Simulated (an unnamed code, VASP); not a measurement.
**MgB2: VASP beside the unnamed code**

Aim: how closely do two programs agree when they are given the same cell, functional and k mesh? The cell is taken from a series of VASP runs on this material, whose earlier steps may have relaxed, scaled or displaced it; both programs get it as it stands.

Main program and level: unnamed code; plane waves, with VASP 6.6.1 beside it; zone-centre phonons at PBEsol with D3(BJ).

**1. Set-up**

It takes space group P6/mmm (No. 191, hexagonal). The conventional cell has a = 3.044 Å, b = 3.044 Å, c = 3.442 Å, α = 90.00°, β = 90.00°, γ = 120.00°. Nearest to Mg lie 12 B at 2.46 Å. B has 3 B at 1.76 Å and 6 Mg at 2.46 Å nearest. Farther neighbours are not listed.

**2. The unnamed code: zone-centre phonons, PBEsol with D3(BJ)**

The unnamed code runs on its default PAW (the set named soft_2) files.

Second derivatives magnify differences that forces hide, and they need a tight electronic threshold.

Contents of input.yaml:

```yaml
crystal:
  lattice:
    - [3.0442687875, 0.0, 0.0]
    - [-1.5221343937, 2.6364141059, 0.0]
    - [0.0, 0.0, 3.441657577]
  atoms:
    - { symbol: Mg, position: [0.0, 0.0, 0.0] }
    - { symbol: B, position: [0.6666666667, 0.3333333333, 0.5] }
    - { symbol: B, position: [0.3333333333, 0.6666666667, 0.5] }
hamiltonian:
  xc: pbesol
  pseudopotentials: { kind: paw }
  dispersion: d3bj
kpoints:
  mp_grid: { grid: [12, 12, 10] }
scf:
  occupations: { method: gaussian, width: 0.05 }
phonons:
  method: dfpt
  qpoints: [[0, 0, 0]]
```

Started as:

```console
> dft run input.yaml --threads 4 --pin off --max-ram 9216MiB --backend cpu --events-out ev --progress --plain --runs-dir out
```

Numbers of over 12 decimals in the logs are rounded to 6 here.

The log of the run:

```text
zone centre: on kpoints.mp_grid the ground state, and the responses unless they are solved on pairs of k-points, stand on 258 of the mesh's 1440 k-points, reduced under 4 symmetry operations, with k and −k counted as one. Each operation leaves every solved displacement unchanged or reverses it
Engine: dft, aarch64-unknown-linux-gnu
Pseudopotentials: kind: paw
Pseudopotential: Mg, paw, valence charge 10, recommended cutoff 420 eV (normal), Mg.paw
Pseudopotential: B, paw, valence charge 3, recommended cutoff 420 eV (normal), B.paw
Functional definition: PBEsol
  exchange = pbesol_x
  correlation = pbesol_c
Crystal: 3 atoms, lattice volume = 27.623 Å³
Basis set: ecut = 420 eV, 539 PW (Γ), exchange–correlation on 48×48×48 points (8 copies of the dense FFT grid, shifted against one another)
Bands: 12, of which v1, the nominal top of the filled ones, is band 8 counted from 1 (7 counted from 0)
Symmetry: 24 space group operations
k-points: 258 of 1440 (irreducible under 4 space group operations, time reversal used)
Non-local potential: Mg, projectors of the file, l = 0: 3, l = 1: 2, l = 2: 1
Non-local potential: B, projectors of the file, l = 0: 2, l = 1: 2, l = 2: 1
PAW form: soft (Blöchl's): semilocal exchange-correlation on the pseudo side does not see the compensation charge
PAW frozen core: Mg, regenerated for the run's functional, and the local potential with it (the file was generated under x = pbe(κ = 0.804, μ = 0.219515), c = pbe(β = 0.066725))
PAW frozen core: B, regenerated for the run's functional, and the local potential with it (the file was generated under x = pbe(κ = 0.804, μ = 0.219515), c = pbe(β = 0.066725))
PAW one-centre angular grid: Mg, 110 points (default); XC on 64 Gauss nodes
PAW one-centre angular grid: B, 110 points (default); XC on 64 Gauss nodes
Initial density: superposition of atomic densities (neutral atoms: chi_scale 0, normalization atom), corrected by the library's trained network
Initial wavefunctions: pseudopotential atomic-orbital guess
Functional: x = pbesol(κ = 0.804, μ = 0.123457), c = pbesol(β = 0.046)
SCF iter   1: F=—  HF=-2218.521771 eV  |F-HF|=—  |Δ(HF+E_count)|=         —  Δρ=4.37e-3  dr2=6.95e-3  ethr=1.77e-3  ⟨swp⟩=5.3  Hψ=16744  notcnv=0
preconditioner: auto → none  [insulator: Δε(μ)=0.127 eV  Ē_g=11.492 eV  σ=0.050 eV  W_gap=0.69  n_scr=8 (ndim 8)  ℏωp=20.0 eV  f_vac=0.000  D(μ)=0.20/eV (n_scr^D=0)  ε∞_Penn≈4.0]
SCF iter   2: F=—  HF=-2218.519578 eV  |F-HF|=—  |Δ(HF+E_count)|=   2.19e-3  Δρ=1.20e-3  dr2=2.61e-4  ethr=4.35e-5  ⟨swp⟩=2.0  Hψ=6396  notcnv=0  defer=4
SCF iter   3: F=—  HF=-2218.519486 eV  |F-HF|=—  |Δ(HF+E_count)|=   9.21e-5  Δρ=2.99e-4  dr2=1.56e-5  ethr=1.63e-6  ⟨swp⟩=2.5  Hψ=5165  notcnv=0  defer=4
SCF iter   4: F=—  HF=-2218.519488 eV  |F-HF|=—  |Δ(HF+E_count)|=   2.09e-6  Δρ=7.50e-5  dr2=6.99e-7  ethr=9.73e-8  ⟨swp⟩=1.7  Hψ=3701  notcnv=0  defer=4
SCF iter   5: F=—  HF=-2218.519489 eV  |F-HF|=—  |Δ(HF+E_count)|=   5.31e-7  Δρ=4.61e-6  dr2=3.03e-9  ethr=4.37e-9  ⟨swp⟩=1.3  Hψ=3628  notcnv=0  defer=4
SCF iter   6: F=—  HF=-2218.519489 eV  |F-HF|=—  |Δ(HF+E_count)|=   2.38e-9  Δρ=6.09e-7  dr2=5.63e-11  ethr=1.89e-11  ⟨swp⟩=2.8  Hψ=5019  notcnv=0  defer=4
SCF iter   7: F=-2218.519489 eV  HF=-2218.519489 eV  |F-HF|=1.82e-12  |Δ(HF+E_count)|=  4.55e-12  Δρ=8.38e-8  dr2=1.28e-12  ethr=1.00e-12  ⟨swp⟩=5.5  Hψ=12235  notcnv=0
SCF 1 converged in 7 iterations: F = -2218.519489 eV  dr2 = 1.28e-12
  greatest PAW one-centre occupation: 1.000 electrons in one spin orbital (limit 2), on the Mg atom at site 0 (counted from 0), in its partial waves of l = 0
DFPT response loops at Γ: preconditioner auto → Kerker (q_TF=auto, 2.491 Å⁻¹) (partly filled bands, converged f_vac=0.000); β = 1.00, the filter's whole step (`scf.mixing.beta` (0.50) is not read by the response loops under this deck's `scf.mixing.preconditioner`; to damp them name `kerker` or `kerker_dos`, under which they read `scf.mixing.beta`, and type it under 1.00, their step now; both keys bind the ground state too); Broyden in place of MSR1
SCF converged after 7 iterations
Free energy (F): -2218.519489 eV
Harris-Foulkes:  -2218.519489 eV  (|F-HF|=1.82e-12)
Internal energy: -2218.519123 eV  (E = F + TS)
E sigma→0 (E₀):  -2218.519306 eV
Entropy (-TS):   -0.000366 eV (-0.122 meV/atom)
Fermi energy:    9.630658 eV
--- Per-component energies (eV) ---
  E_band       = -283.199952
  E_kinetic    = 175.958514
  E_local      = -1498.524462  (includes V_loc(G=0)·N_el)
  E_nonlocal   = 118.890186
  E_hartree    = 533.344480
  E_xc         = -94.421696
  E_vxc        = -115.755604  (∫ρ·V_xc dr)
  E_paw        = -431.333607  (= ΣΔE_a)
  E_vpaw       = -30.457559  (= ΣTr[D̂ρ^β])
  E_aug_tail   = -0.000006  (compensation charges beyond the density's cutoff)
  E_ewald      = -1021.779732
  E_disp       = -0.741085  (pairwise vdW)
  E_core_change = 0.088284  (= ΣΔE_core)
  E_smearing   = -0.000366  (= −TS)
  E_closure    = 0.000000  (closes the sum)
  Σ components = -2218.519489   (vs F -2218.519489, Δ=0.00e0)
--- Band table (eV; the first three rows and the last of 258) ---
  k-point 0: bands = [... 4 lower, -2.9810, 6.7952, 10.0665, 10.0665, 11.6340, 16.0988, 16.0988, 18.1918]
  k-point 1: bands = [... 4 lower, -2.8883, 6.1018, 10.1034, 10.1034, 12.5378, 16.1276, 16.1276, 18.1534]
  k-point 2: bands = [... 4 lower, -2.6202, 4.7747, 10.2026, 10.2026, 14.4924, 16.2052, 16.2052, 18.0580]
  k-point 257: bands = [... 4 lower, 1.3633, 4.7829, 5.5971, 5.6220, 9.5724, 14.6534, 19.3821, 20.5163]
--- Phonons (Γ-DFPT): 4 representative perturbations + reference, on 258 of 1440 k-points (Σ response iterations 12) ---
  k mesh reduced under 4 symmetry operations, with k and −k counted as one. Each operation leaves every solved displacement unchanged or reverses it
  ASR residual: 7.718e-5 → 0.000e0 eV/Å²; symmetrization residual: 1.352e-6 eV/Å²
  pairwise dispersion correction: d3bj (s6 = 1.0, s8 = 2.9491, a1 = 0.4466, a2_bohr = 6.1742), with the weights of each atom's references fixed at the reference crystal's, and the forces and stress that the weights' published response gives there kept as a pressure on the atom's counted neighbours (hamiltonian.dispersion)
  ASR residual per site (eV/Å²): 7.72e-5 3.63e-5 3.63e-5
  Γ frequencies (cm⁻¹): 0.00 0.00 0.00 361.74 361.74 434.77 703.35 744.96 744.96
  non-analytic LO–TO correction: not included (Born effective charges unavailable; polar crystals: no LO–TO splitting at Γ)
--- Phonons (arbitrary-q DFPT): 1 explicit q-point ---
  q = [0, 0, 0] (of the zone-centre solve; hermiticity 2.18e-7, symmetrization 5.84e-11): -0.00 0.00 0.00 361.74 361.74 434.77 703.35 744.96 744.96
  sum rule: each row above includes the acoustic sum rule's correction from the zone centre's row sums; it moved no ω² by more than (0.96 cm⁻¹)²
```

Wall time 8.1 s (4 threads of Arm Neoverse V1, shared host); peak memory 0.53 GiB; 30 s of CPU time.

In the SCF lines HF is the Harris–Foulkes energy and dr2 the Hartree energy of the density residual, in eV; the loop may stop once dr2 is under the threshold and the program's other checks hold. Hψ counts applications of the Hamiltonian.

(Part 1 of 2 ends here.)

[Lines on the potential files, build, host, timing and source positions are cut from VASP's logs without a mark.]

[Logs are printed without paths, hosts, clocks, repeated set-up lines and the standing remarks that a program may print on its own settings, such as how far it seeks lower states.]

[Hosts, paths, dates, database ids (printed as entryN), source tags and the programs' standing remarks are cut or masked in the printed files.]
